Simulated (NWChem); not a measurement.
|  | SMILES | formula | geometry optimised at |
|---|---|---|---|
| A | O(B(F)C)C=O | C2H4BFO2 | PBE0/def2-SVP |
| B | O=CCB(O)F | C2H4BFO2 | PBE0/def2-SVP |
| C | O=CB(O)CF | C2H4BFO2 | PBE0/def2-SVP |
| D | C[SiH](C)O | C2H8OSi | PBE0/def2-SVP |

### Question
Rank by dipole moment, lowest first, as NWChem gives it at BLYP/def2-TZVP. Flexible species stand in one conformer each, which need not be the lowest.

### Answer
A (0.33 D), C (1.50 D), D (1.87 D), B (3.17 D)
